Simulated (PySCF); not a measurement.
C2HF4, SMILES F[C](F)C(F)F, multiplicity 2. Coordinates come from a B3LYP-D3(BJ)/def2-SVP optimisation. The isomer is the one that the SMILES or the coordinates give; other isomers of the formula were not compared. One conformer was computed; it need not be the lowest.

Computed equilibrium geometry at B3LYP-D3(BJ)/def2-SVP (PySCF confirms it by a frequency run) as a Z-matrix (one conformer of several):
```
C
F 1 1.3494
F 1 1.3621 2 108.02
H 1 1.1036 2 110.04 3 118.45
C 1 1.5053 4 110.28 3 121.22
F 5 1.3197 1 115.83 4 -177.98
F 5 1.3252 6 111.98 1 -133.62
```
Charge 0, spin multiplicity 2.
